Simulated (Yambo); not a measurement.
Yambo run on Sr$_{2}$NCl (space group R-3m, No. 166). The wavefunctions are norm-conserving LDA (Quantum ESPRESSO, 84 Ry, no spin-orbit coupling) ones on a 4×4×4 mesh (16 occupied bands); a = b = c = 7.2086 Å, α = β = γ = 30.55°.

Yambo input:

```
rim_cut
gw0
dyson
el_el_corr
HF_and_locXC
ppa
em1d
RandQpts= 1000000
RandGvec= 1 Ry
EXXRLvcs= 84 Ry
VXCRLvcs= 336 Ry
Chimod= "HARTREE"
% BndsRnXp
 1 | 50 |
%
NGsBlkXp= 4 Ry
% LongDrXp
 1.0 | 1.0 | 1.0 |
%
PPAPntXp= 27.2114 eV
% GbndRnge
 1 | 50 |
%
GTermKind= "BG"
DysSolver= "n"
ExtendOut
% QPkrange
 7 | 7 | 16 | 17 |
%
```

k points by index: 7 = F.

Table of the .qp output:

```
#    K-point    Band    Eo [eV]    E [eV]    E-Eo [eV]    Vxc [eV]    Vnlxc [eV]    Sc|Eo [eV]    Sc|E [eV]    dSc/dw|Eo [eV]    Re(Z)    Im(Z)
#
    7    16    0.000000    -0.112518    -0.112518    -15.28026    -18.70363    3.279861    3.310848    -7.485415    0.784259    -0.001493
    7    17    1.642933    2.755130    1.112197    -9.429190    -4.780602    -3.329090    -3.536390    -5.071353    0.842907    -0.001149
```
(The two width columns are left out.) Convergence of these settings isn't established.

Geometry relaxed with LDA.
